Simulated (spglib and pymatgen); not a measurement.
Space group Fm-3m (No. 225); a = b = c = 8.597 Å, α = β = γ = 90.00°

```tsv
atom	site	symmetry	x	y	z
Ba	8c	-43m	0.2500	0.2500	0.2500
Gd	4b	m-3m	0.5000	0.5000	0.5000
Ta	4a	m-3m	0.0000	0.0000	0.0000
O	24e	4m.m	0.0000	0.0000	0.2341
```

Q: List all atoms of the conventional cell.

A: 40 atoms, in fractional coordinates:

| atom | x | y | z |
|---|---|---|---|
| Ba | 0.2500 | 0.2500 | 0.2500 |
| Ba | 0.2500 | 0.2500 | 0.7500 |
| Ba | 0.2500 | 0.7500 | 0.2500 |
| Ba | 0.2500 | 0.7500 | 0.7500 |
| Ba | 0.7500 | 0.2500 | 0.2500 |
| Ba | 0.7500 | 0.2500 | 0.7500 |
| Ba | 0.7500 | 0.7500 | 0.2500 |
| Ba | 0.7500 | 0.7500 | 0.7500 |
| Gd | 0.0000 | 0.0000 | 0.5000 |
| Gd | 0.0000 | 0.5000 | 0.0000 |
| Gd | 0.5000 | 0.0000 | 0.0000 |
| Gd | 0.5000 | 0.5000 | 0.5000 |
| Ta | 0.0000 | 0.0000 | 0.0000 |
| Ta | 0.0000 | 0.5000 | 0.5000 |
| Ta | 0.5000 | 0.0000 | 0.5000 |
| Ta | 0.5000 | 0.5000 | 0.0000 |
| O | 0.0000 | 0.0000 | 0.2341 |
| O | 0.0000 | 0.0000 | 0.7659 |
| O | 0.0000 | 0.2341 | 0.0000 |
| O | 0.0000 | 0.2659 | 0.5000 |
| O | 0.0000 | 0.5000 | 0.2659 |
| O | 0.0000 | 0.5000 | 0.7341 |
| O | 0.0000 | 0.7341 | 0.5000 |
| O | 0.0000 | 0.7659 | 0.0000 |
| O | 0.2341 | 0.0000 | 0.0000 |
| O | 0.2341 | 0.5000 | 0.5000 |
| O | 0.2659 | 0.0000 | 0.5000 |
| O | 0.2659 | 0.5000 | 0.0000 |
| O | 0.5000 | 0.0000 | 0.2659 |
| O | 0.5000 | 0.0000 | 0.7341 |
| O | 0.5000 | 0.2341 | 0.5000 |
| O | 0.5000 | 0.2659 | 0.0000 |
| O | 0.5000 | 0.5000 | 0.2341 |
| O | 0.5000 | 0.5000 | 0.7659 |
| O | 0.5000 | 0.7341 | 0.0000 |
| O | 0.5000 | 0.7659 | 0.5000 |
| O | 0.7341 | 0.0000 | 0.5000 |
| O | 0.7341 | 0.5000 | 0.0000 |
| O | 0.7659 | 0.0000 | 0.0000 |
| O | 0.7659 | 0.5000 | 0.5000 |

Coordinates from mp-1205547 of the Materials Project (computed, not measured). Worked out with spglib and pymatgen to 0.01 Å.
